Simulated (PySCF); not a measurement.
disilene (H4Si2), singlet, geometry from GFN2-xTB, atoms displaced at random by about 0.03 Å a coordinate; TPSS/6-31G, gradient run with PySCF.

PySCF was given this input:
```python
from pyscf import gto, scf, dft

mol = gto.M(
    atom='''
Si   -1.062919    0.031758    0.299207
Si    1.075493    0.036447   -0.308354
H    -2.003177    1.078673   -0.196713
H    -1.850562   -1.226827    0.096979
H     1.936931   -1.099262    0.177162
H     1.855747    1.255631   -0.072553
''',
    basis='6-31g',
    charge=0,
    spin=0,
    verbose=4,
)

mf = dft.RKS(mol)
mf.xc = 'tpss'
mf.grids.level = 0
mf.kernel()
g = mf.nuc_grad_method()
g.grid_response = True
grad = g.kernel()
```

What the program printed (banner, timings and long lists left out):

```
PySCF version 2.14.0

[INPUT] verbose = 4
[INPUT] num. atoms = 6
[INPUT] num. electrons = 32
[INPUT] charge = 0
[INPUT] spin (= nelec alpha-beta = 2S) = 0
[INPUT] symmetry False subgroup None
[INPUT] Mole.unit = angstrom
[INPUT] Symbol           X                Y                Z      unit          X                Y                Z       unit  Magmom
[INPUT]  1 Si    -1.062919000000   0.031758000000   0.299207000000 AA   -2.008625802597   0.060013922264   0.565419284553 Bohr   0.0
[INPUT]  2 Si     1.075493000000   0.036447000000  -0.308354000000 AA    2.032387218887   0.068874848062  -0.582704609414 Bohr   0.0
[INPUT]  3 H     -2.003177000000   1.078673000000  -0.196713000000 AA   -3.785455909028   2.038396547963  -0.371733695142 Bohr   0.0
[INPUT]  4 H     -1.850562000000  -1.226827000000   0.096979000000 AA   -3.497055356527  -2.318367032222   0.183263749834 Bohr   0.0
[INPUT]  5 H      1.936931000000  -1.099262000000   0.177162000000 AA    3.660269112180  -2.077304119142   0.334787659680 Bohr   0.0
[INPUT]  6 H      1.855747000000   1.255631000000  -0.072553000000 AA    3.506853586483   2.372798703514  -0.137105299516 Bohr   0.0

nuclear repulsion = 76.7176436730116
number of shells = 22
number of NR pGTOs = 108
number of NR cGTOs = 34
basis = 6-31g
ecp = {}

******** <class 'pyscf.dft.rks.RKS'> ********
method = RKS
initial guess = minao
damping factor = 0
level_shift factor = 0
DIIS = <class 'pyscf.scf.diis.CDIIS'>
diis_start_cycle = 1
diis_space = 8
diis_damp = 0
SCF conv_tol = 1e-09
SCF conv_tol_grad = None
SCF max_cycles = 50
direct_scf = True
direct_scf_tol = 1e-13
XC library pyscf.dft.libxc version 7.1.2
    S. Lehtola, C. Steigemann, M. J. T. Oliveira, and M. A. L. Marques,  SoftwareX 7, 1–5 (2018)
XC functionals = tpss
    J. Tao, J. P. Perdew, V. N. Staroverov, and G. E. Scuseria,  Phys. Rev. Lett. 91, 146401 (2003)
    J. P. Perdew, J. Tao, V. N. Staroverov, and G. E. Scuseria,  J. Chem. Phys. 120, 6898 (2004)
    J. Tao, J. P. Perdew, V. N. Staroverov, and G. E. Scuseria,  Phys. Rev. Lett. 91, 146401 (2003)
    J. P. Perdew, J. Tao, V. N. Staroverov, and G. E. Scuseria,  J. Chem. Phys. 120, 6898 (2004)
radial grids:
    Treutler-Ahlrichs [JCP 102, 346 (1995); DOI:10.1063/1.469408] (M4) radial grids

becke partition: Becke, JCP 88, 2547 (1988); DOI:10.1063/1.454033
pruning grids: <function nwchem_prune>
grids dens level: 0
symmetrized grids: False
atomic radii adjust function: <function treutler_atomic_radii_adjust>
small_rho_cutoff = 0
Set gradient conv threshold to 3.16228e-05
Initial guess from minao.
tot grids = 5728
init E= -581.201572947638
  HOMO = -0.218901673169196  LUMO = -0.128494181414512  gap/eV = 2.46011
cycle= 1 E= -581.323509749036  delta_E= -0.122  |g|= 0.0871  |ddm|=  2.1
  HOMO = -0.211538586874073  LUMO = -0.120705412124464  gap/eV = 2.47170
cycle= 2 E= -581.324958779807  delta_E= -0.00145  |g|= 0.0453  |ddm|= 0.166
  HOMO = -0.204444507259283  LUMO = -0.114855811709041  gap/eV = 2.43783
cycle= 3 E= -581.325765386684  delta_E= -0.000807  |g|= 0.017  |ddm|= 0.109
  HOMO = -0.207683954676124  LUMO = -0.117530746398843  gap/eV = 2.45319
cycle= 4 E= -581.325749829302  delta_E= 1.56e-05  |g|= 0.0167  |ddm|= 0.0537
  HOMO = -0.208020445581242  LUMO = -0.117849438957253  gap/eV = 2.45368
cycle= 5 E= -581.325921593571  delta_E= -0.000172  |g|= 0.000822  |ddm|= 0.0314
  HOMO = -0.207952405504969  LUMO = -0.117795544583575  gap/eV = 2.45329
cycle= 6 E= -581.325921988455  delta_E= -3.95e-07  |g|= 6.37e-05  |ddm|= 0.0023
  HOMO = -0.207945100346104  LUMO = -0.117788647611822  gap/eV = 2.45328
cycle= 7 E= -581.325921990733  delta_E= -2.28e-09  |g|= 2.11e-05  |ddm|= 0.000261
  HOMO = -0.20794574279183  LUMO = -0.117789379476519  gap/eV = 2.45328
cycle= 8 E= -581.325921990985  delta_E= -2.52e-10  |g|= 3.15e-06  |ddm|= 6.14e-05
  HOMO = -0.207945931670976  LUMO = -0.117789592719882  gap/eV = 2.45328
Extra cycle  E= -581.325921990988  delta_E= -2.61e-12  |g|= 2.68e-06  |ddm|= 1.91e-05
converged SCF energy = -581.325921990988

******** <class 'pyscf.grad.rks.Gradients'> for <class 'pyscf.dft.rks.RKS'> ********
unit = Eh/Bohr
grid_response = True
--------------- RKS gradients ---------------
         x                y                z
0 Si     0.0044574708     0.0036028162     0.0029682839
1 Si     0.0018977073     0.0095040109    -0.0022540797
2 H    -0.0024125712    -0.0072731276    -0.0001381359
3 H    -0.0030786041     0.0046427765    -0.0019791104
4 H     0.0031948367     0.0014918155     0.0011452134
5 H    -0.0040588396    -0.0119682915     0.0002578287
----------------------------------------------
```
